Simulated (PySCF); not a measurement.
C4H8Si, SMILES C=C[SiH2]C=C. Atoms are numbered in the order given.

```xyz
13

Si     0.0000     0.0000     0.6639
C     -1.4740     0.4662    -0.3945
C     -2.6437    -0.1825    -0.3446
C      1.4740    -0.4662    -0.3945
C      2.6437     0.1825    -0.3446
H     -0.4190    -1.1453     1.5284
H      0.4190     1.1453     1.5284
H     -1.3775     1.3037    -1.0996
H     -3.4953     0.0972    -0.9771
H     -2.8046    -1.0280     0.3360
H      1.3775    -1.3037    -1.0996
H      3.4953    -0.0972    -0.9771
H      2.8046     1.0280     0.3360
```
Charge 0, spin multiplicity 1.

The structure is a stationary point at ωB97X-D3(BJ)/def2-SVP. Other conformers were not sampled.

Two levels are set side by side: PBE/pcSseg-1 (PySCF) and HF/pcSseg-1 (PySCF). GIAO shifts against TMS (²⁹Si), TMS (¹H), TMS (¹³C) at the same level; non-relativistic, no solvent, atoms listed together averaged. Differences are taken from unrounded values.

```json
[
 {"quantity": "δ(²⁹Si) of Si1 (ppm)", "HF": "-30.1"},
 {"quantity": "δ(¹³C) of C2, C4 (ppm)", "HF": "143.0"},
 {"quantity": "δ(¹³C) of C3, C5 (ppm)", "HF": "148.0"},
 {"quantity": "δ(¹H) of H6, H7 (ppm)", "HF": "4.51"},
 {"quantity": "δ(¹H) of H8, H11 (ppm)", "HF": "6.47"},
 {"quantity": "δ(¹H) of H9, H10, H12, H13 (ppm)", "HF": "6.58"}
]
```

Q: What does PBE give, and how far is it from HF? (Estimate from the structure and the level; the computed values follow.)

A: 
```
quantity                            PBE  PBE minus HF
--------------------------------  -----  ------------
δ(²⁹Si) of Si1 (ppm)              -31.9          -1.8
δ(¹³C) of C2, C4 (ppm)            143.0           0.0
δ(¹³C) of C3, C5 (ppm)            145.6          -2.4
δ(¹H) of H6, H7 (ppm)              4.87          0.37
δ(¹H) of H8, H11 (ppm)             6.64          0.16
δ(¹H) of H9, H10, H12, H13 (ppm)   6.60          0.02
```

Rough cost on one machine, each run with all the roots and properties that it gave: HF against PBE within a factor of 2.
